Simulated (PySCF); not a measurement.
A series of substituents X on one scaffold: HS-X. Isolated molecules, 0 K electronic values unless said otherwise. One relaxed conformer stands for each flexible species; it need not be the lowest. Strings in code marks are SMILES.

Computed with PySCF with PBE-D3(BJ)/def2-TZVP // B3LYP-D3(BJ)/def2-TZVP. All candidates: neutral, multiplicity 1. Delta-SCF ions had no search for a lower state. 

| Item | Result |
|---|---|
| HOMO | -6.76 eV |
| LUMO | -2.25 eV |
| vertical ionisation energy (Delta-SCF) | 10.35 eV |

Task: Which member has these values?
A) `CS`
B) `[C-]#[N+]S`
C) `CS(=O)(=O)S` (O–S–S–H torsion 30°)
D) `C[Si](C)(C)S` (C–Si–S–H torsion 180°)

Result: B, `[C-]#[N+]S`. The others give `CS`: -5.51 eV, -0.42 eV, 9.28 eV; `CS(=O)(=O)S` (O–S–S–H torsion 30°): -6.89 eV, -2.26 eV, 10.16 eV; `C[Si](C)(C)S` (C–Si–S–H torsion 180°): -5.79 eV, -0.33 eV, 8.85 eV
